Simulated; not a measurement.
Input for Pb(Br)2 anion (Br2Pb), SMILES [Br][Pb][Br] (connectivity only; charge and spin as stated), charge -1, multiplicity 2, PBE0-D3(BJ)/def2-SVPD.

Input for the program:
```yaml
crystal:
  periodic: [false, false, false]
  atoms:
    - {symbol: Pb, position_ang: [-0.00000000, 0.00000000, 0.71993648]}
    - {symbol: Br, position_ang: [-0.00000000, 2.27644866, -0.84335417]}
    - {symbol: Br, position_ang: [0.00000000, -2.27644866, -0.84335416]}
basis:
  gaussian:
    orbitals: def2-SVPD
hamiltonian:
  xc: pbe0
  dispersion: d3bj
total_charge: -1
magnetization: {spin_polarized: true, initial_magnetization: 1}
relax: {f_tol: 0.002, max_steps: 200}
```

Program output:

```
WARN dft: RAYON_NUM_THREADS=1 ignored (pool sized by the plan → 1); use --threads N
Functional definition: PBE0
integrals: 0.08 GiB planned
1279 factors; integrals over basis functions are off by at most 1.8e-4 eV
mean field: 1.32 GiB planned
mean field evaluation 1: about -145312.7459 eV, gradient 1.1e1 eV
mean field evaluation 2: about -145312.8218 eV, gradient 9.1e0 eV
mean field evaluation 4: about -145313.1471 eV, gradient 3.6e-1 eV
mean field evaluation 8: about -145313.1579 eV, gradient 1.0e-2 eV
mean field evaluation 16: about -145313.1579 eV, gradient 6.3e-5 eV
mean field -145313.15790290 eV, -5340.1600561354 hartree, gradient 6.3e-5 eV, S^2 0.753196; 1 other end points of the search recorded, 0 dependent functions left out
the calculation of the forces begins
reference -145313.15793123 eV, -5340.1600571765 hartree; 47, 46 occupied and 67, 68 virtual orbitals, 1279 factors
relax step   1: F+E_penalty+E_count = -145313.24637923 eV  Δ(F+E_penalty+E_count) = +0.000e0 eV  max|allowed force component| = 4.765e-1 eV/Å  Δτ_max = 0.0000 Å  (35 SCF iters, accepted)
these checks for a lower state are left out or cut short: starts, cluster_reference, orbital_swaps, neighbouring_geometries, increment
integrals: 0.08 GiB planned
1279 factors; integrals over basis functions are off by at most 1.8e-4 eV
mean field: 1.32 GiB planned
mean field -145313.18245417 eV, -5340.1609583779 hartree, gradient 1.6e-5 eV, S^2 0.753251; 0 other end points of the search recorded, 0 dependent functions left out
the calculation of the forces begins
reference -145313.18248254 eV, -5340.1609594205 hartree; 47, 46 occupied and 67, 68 virtual orbitals, 1279 factors
relax step   2: F+E_penalty+E_count = -145313.27182893 eV  Δ(F+E_penalty+E_count) = -2.545e-2 eV  max|allowed force component| = 4.471e-2 eV/Å  Δτ_max = 0.0893 Å  (33 SCF iters, accepted)
these checks for a lower state are left out or cut short: starts, cluster_reference, orbital_swaps, neighbouring_geometries, increment
integrals: 0.08 GiB planned
1279 factors; integrals over basis functions are off by at most 1.8e-4 eV
mean field: 1.32 GiB planned
mean field evaluation 32: about -145313.1830 eV, gradient 3.0e-5 eV
mean field -145313.18298874 eV, -5340.1609780230 hartree, gradient 3.2e-5 eV, S^2 0.753241; 0 other end points of the search recorded, 0 dependent functions left out
the calculation of the forces begins
reference -145313.18301708 eV, -5340.1609790645 hartree; 47, 46 occupied and 67, 68 virtual orbitals, 1279 factors
relax step   3: F+E_penalty+E_count = -145313.27309827 eV  Δ(F+E_penalty+E_count) = -1.269e-3 eV  max|allowed force component| = 2.272e-2 eV/Å  Δτ_max = 0.0285 Å  (33 SCF iters, accepted)
these checks for a lower state are left out or cut short: starts, cluster_reference, orbital_swaps, neighbouring_geometries, increment
integrals: 0.08 GiB planned
1279 factors; integrals over basis functions are off by at most 1.8e-4 eV
mean field: 1.32 GiB planned
mean field -145313.18280789 eV, -5340.1609713769 hartree, gradient 7.5e-5 eV, S^2 0.753233; 0 other end points of the search recorded, 0 dependent functions left out
the calculation of the forces begins
reference -145313.18283621 eV, -5340.1609724178 hartree; 47, 46 occupied and 67, 68 virtual orbitals, 1279 factors
relax step   4: F+E_penalty+E_count = -145313.27329445 eV  Δ(F+E_penalty+E_count) = -1.962e-4 eV  max|allowed force component| = 1.927e-3 eV/Å  Δτ_max = 0.0137 Å  (32 SCF iters, accepted)
integrals: 0.08 GiB planned
1279 factors; integrals over basis functions are off by at most 1.8e-4 eV
mean field: 1.32 GiB planned
mean field evaluation 64: about -145313.1828 eV, gradient 7.5e-5 eV
mean field -145313.18280789 eV, -5340.1609713769 hartree, gradient 7.5e-5 eV, S^2 0.753233; 2 other end points of the search recorded, 0 dependent functions left out
the calculation of the forces begins
reference -145313.18283621 eV, -5340.1609724178 hartree; 47, 46 occupied and 67, 68 virtual orbitals, 1279 factors
Total energy: -145313.27332278 eV, -5340.1642977377 hartree
Atom 0 at     0.000000     0.000000     0.833133 Å, force    -0.000000     0.000000    -0.001927 eV/Å
Atom 1 at    -0.000000     2.195477    -0.899953 Å, force    -0.000000    -0.000395     0.000963 eV/Å
Atom 2 at    -0.000000    -2.195477    -0.899953 Å, force     0.000000     0.000395     0.000963 eV/Å
Dipole moment:     0.000000     0.000000     0.885708 e Å
```

The calculation finished and met its thresholds.

Cost: about 40 core-seconds (a rough figure).
